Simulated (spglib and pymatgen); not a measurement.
RbSmGeSe4: orthorhombic, a = 6.8556 Å, b = 7.1217 Å, c = 18.1254 Å, α = 90.00°, β = 90.00°, γ = 90.00°.

Problem. Give the spacings of the planes (-1 2 3) and (-2 3 3) and the angle between them.

Solution. d(-1 2 3) = 2.800 Å, d(-2 3 3) = 1.857 Å, angle between normals 11.8°; both lie in the zone [-3 -3 1].

Problem. Give the spacings of the planes (-2 3 1) and (122) and the angle between them.

Solution. d(-2 3 1) = 1.940 Å, d(122) = 2.984 Å, angle between normals 61.7°; both lie in the zone [4 5 -7].

Problem. Give the spacings of the planes (-1 3 2) and (113) and the angle between them.

Solution. d(-1 3 2) = 2.178 Å, d(113) = 3.824 Å, angle between normals 62.1°; both lie in the zone [7 5 -4].

Coordinates from mp-567873 of the Materials Project (computed, not measured). Worked out with spglib and pymatgen to 0.01 Å.
